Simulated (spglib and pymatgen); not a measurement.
ZrCrW in Imma

Space group Imma (No. 74); a = 5.2017 Å, b = 5.3319 Å, c = 7.3712 Å, α = β = γ = 90.00°

```csv
atom,site,symmetry,x,y,z
Zr,4e,mm2,0.0000,0.2500,0.1231
Cr,4d,.2/m.,0.2500,0.2500,0.7500
W,4b,2/m..,0.0000,0.0000,0.5000
```

**Question.** What layers does a cut along (100) meet, and what is the surface unit cell?

**Answer.** Surface mesh 5.332 Å × 7.371 Å, angle 90.0°, area 39.30 Å². The stacking repeats (up to a lateral shift) every 2.601 Å. Layers (atoms within 0.1 Å grouped), per mesh:

| layer | height (Å) | atoms | gap to next (Å) |
|---|---|---|---|
| 1 | 0.00 | Cr2 | 1.30 |
| 2 | 1.30 | W2 Zr2 | 1.30 |

Coordinates from mp-1215268 of the Materials Project (computed, not measured). Analysis: spglib and pymatgen, 0.01 Å.
